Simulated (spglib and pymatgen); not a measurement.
```
CELL_PARAMETERS angstrom
      4.34498     0.00000     0.00000
      0.00000     3.70898     0.00000
     -1.95660     0.00000     5.75843
ATOMIC_POSITIONS crystal
  Gd 0.33315 0.75000 0.19042
  Gd 0.66685 0.25000 0.80958
  H  0.98233 0.75000 0.57813
  H  0.01767 0.25000 0.42187
  O  0.76483 0.75000 0.04810
  O  0.23517 0.25000 0.95190
  O  0.75373 0.75000 0.56161
  O  0.24627 0.25000 0.43839
```

### Question
Give it as an XYZ file.

### Answer

```xyz
8
Lattice="4.3450 0.0000 0.0000 0.0000 3.7090 0.0000 -1.9566 0.0000 5.7584" Properties=species:S:1:pos:R:3 pbc="T T T"
Gd     1.0750     2.7817     1.0965
Gd     1.3134     0.9272     4.6619
H      3.1370     2.7817     3.3291
H     -0.7487     0.9272     2.4293
O      3.2291     2.7817     0.2770
O     -0.8407     0.9272     5.4815
O      2.1761     2.7817     3.2340
O      0.2123     0.9272     2.5244
```

Coordinates from mp-625147 of the Materials Project (computed, not measured). Analysis: spglib and pymatgen, 0.01 Å.
